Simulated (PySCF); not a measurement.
Gas-phase reaction: SnS + 6 F ⇌ SnF2 + SF4

Method: PySCF energies (xtb for GFN2) plus ideal-gas RRHO corrections (1 bar). S°(298 K) at PBE0/def2-TZVP differs from the NASA 1993 table for SF4 (-5 J/mol/K); whether the harmonic model or the table's entry is off was not settled. † marks an energy on the PBE0/def2-TZVP geometry and frequencies; other levels use their own. MP2 freezes the core. Open shells (unrestricted): F (multiplicity 2, electronic degeneracy 6); the rest are closed-shell singlets. GFN2 has no spin-polarisation term. Spin-orbit splitting is ignored; it lowers the true energy and changes the entropy of F. B3LYP is the form with VWN-RPA correlation. Sn: scalar-relativistic def2 core potential, no spin-orbit coupling. MP2 isn't extrapolated to the basis-set limit; its ΔH°(298 K) is -1681.8 kJ in def2-SVP and -1941.4 kJ in def2-TZVPP. The harmonic model lacks anharmonicity and excited electronic states, which grow with temperature; levels with a mode under 35 cm⁻¹ are left out.

ΔH° and ΔS° at 298 K: B3LYP/def2-TZVP† -1845 kJ, -630 J/K; GFN2-xTB -2172 kJ, -603 J/K; M06-2X/def2-TZVP† -1883 kJ, -630 J/K; MP2/def2-SVP† -1682 kJ, -630 J/K.

With the heat capacities included, give log10 K (1 bar) at 800, 1000, 1200, 1400, 1600 K from B3LYP/def2-TZVP†, GFN2-xTB, M06-2X/def2-TZVP†, MP2/def2-SVP†.


| T (K) | B3LYP/def2-TZVP† | GFN2-xTB | M06-2X/def2-TZVP† | MP2/def2-SVP† |
|---|---|---|---|---|
| 800 | 87.2 | 110.1 | 89.7 | 76.5 |
| 1000 | 63.0 | 81.7 | 65.0 | 54.5 |
| 1200 | 46.9 | 62.7 | 48.5 | 39.8 |
| 1400 | 35.4 | 49.2 | 36.8 | 29.3 |
| 1600 | 26.7 | 39.1 | 28.0 | 21.4 |
